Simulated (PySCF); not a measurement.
Gas-phase reaction: 2 AlH2Cl + 2 Cl2 + N2H2 = 2 AlCl3.NH3

Energies from PySCF (xtb for GFN2), thermal terms from the rigid-rotor harmonic-oscillator model, ideal gas at 1 bar. † marks an energy on the PBE0/def2-TZVP geometry and frequencies; other levels use their own. MP2 freezes the core. 6-31G* has spherical d functions here. All species are closed-shell singlets. B3LYP is the form with VWN-RPA correlation. Adducts (AlCl3.NH3) have no counterpoise correction, and HF, PBE, BLYP, B3LYP and PBE0 lack dispersion. AlH2Cl: computed as isolated molecules; such fragments, hydroxides, amides, oligomers or adducts are transient or little studied in the gas. MP2 isn't extrapolated to the basis-set limit.

| level | ΔH°(298 K), kJ |
|---|---|
| B3LYP/def2-TZVP† | -1445 |
| BLYP/def2-TZVP† | ___ |
| GFN2-xTB | -1111 |
| HF/6-31G* | -1556 |
| MP2/def2-SVP† | ___ |
| MP2/def2-TZVPP† | ___ |
| PBE/def2-SVP | -1509 |
| PBE0/def2-SVP† | -1584 |
| r2SCAN/def2-TZVP† | ___ |
| LDA/def2-TZVP† | -1566 |
| ωB97M-V/def2-TZVP† | -1530 |

### Question
Fill in the missing entries.

### Answer

- BLYP/def2-TZVP†, ΔH°(298 K), kJ: -1364
- MP2/def2-SVP†, ΔH°(298 K), kJ: -1626
- MP2/def2-TZVPP†, ΔH°(298 K), kJ: -1607
- r2SCAN/def2-TZVP†, ΔH°(298 K), kJ: -1560
